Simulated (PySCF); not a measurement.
Gas-phase reaction: 3 GeCl₄ + 2 Ge₂H₆ = 4 GeCl₃ + 3 GeH₄

Energies from PySCF, thermal terms from the rigid-rotor harmonic-oscillator model, ideal gas at 1 bar. † marks an energy on the PBE0/def2-TZVP geometry and frequencies; other levels use their own. 6-31G* has spherical d functions here. Open shells (unrestricted): GeCl₃ (multiplicity 2); the rest are closed-shell singlets. B3LYP is the form with VWN-RPA correlation. Ge: all electrons, no relativistic terms. GeCl₃: computed as isolated molecules; such fragments, hydroxides, amides, oligomers or adducts are transient or little studied in the gas.

| level | ΔH°(298 K), kJ |
|---|---|
| B3LYP/6-31G* | ___ |
| B3LYP/def2-TZVP† | ___ |
| M06-2X/def2-TZVP† | 439 |
| PBE/def2-SVP | ___ |
| PBE/def2-TZVP† | ___ |
| PBE0/def2-SVP† | 459 |
| PBE0/def2-TZVP | 447 |
| r2SCAN/def2-TZVP† | 434 |
| LDA/def2-TZVP† | 503 |

### Question
Complete the blanks.

### Answer

- B3LYP/6-31G*, ΔH°(298 K), kJ: 368
- B3LYP/def2-TZVP†, ΔH°(298 K), kJ: 382
- PBE/def2-SVP, ΔH°(298 K), kJ: 408
- PBE/def2-TZVP†, ΔH°(298 K), kJ: 399
